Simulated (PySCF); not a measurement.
Gas-phase reaction: 3 H₃SiNH₂ + N = 3 NH₂ + trisilylamine

Method: PySCF energies plus ideal-gas RRHO corrections (1 bar). † marks an energy on the PBE0/def2-TZVP geometry and frequencies; other levels use their own. 6-31G* has spherical d functions here. Open shells (unrestricted): N (multiplicity 4), NH₂ (multiplicity 2); the rest are closed-shell singlets. B3LYP is the form with VWN-RPA correlation. H₃SiNH₂: computed as isolated molecules; such fragments, hydroxides, amides, oligomers or adducts are transient or little studied in the gas. The harmonic model lacks anharmonicity and excited electronic states, which grow with temperature; levels with a mode under 35 cm⁻¹ are left out. Internal rotation in H₃SiNH₂, trisilylamine is treated as a harmonic vibration of one conformer, which makes the entropy rough.

ΔH° and ΔS° at 298 K: B3LYP/6-31G* 134 kJ, 12 J/K; HF/def2-TZVP† 173 kJ, 4 J/K; M06-2X/def2-TZVP† 158 kJ, 4 J/K; PBE/def2-SVP 135 kJ, 20 J/K; PBE/def2-TZVP† 122 kJ, 4 J/K.

Question: With the heat capacities included, give log10 K (1 bar) at 500, 600, 1000, 1400, 2500 K from B3LYP/6-31G*, HF/def2-TZVP†, M06-2X/def2-TZVP†, PBE/def2-SVP, PBE/def2-TZVP†.

Answer: 
```tsv
T (K)	B3LYP/6-31G*	HF/def2-TZVP†	M06-2X/def2-TZVP†	PBE/def2-SVP	PBE/def2-TZVP†
500	-13.3	-17.8	-16.2	-13.0	-12.4
600	-10.9	-14.8	-13.4	-10.6	-10.3
1000	-6.3	-8.7	-7.9	-5.9	-6.1
1400	-4.3	-6.2	-5.6	-3.9	-4.3
2500	-2.2	-3.5	-3.2	-1.8	-2.4
```
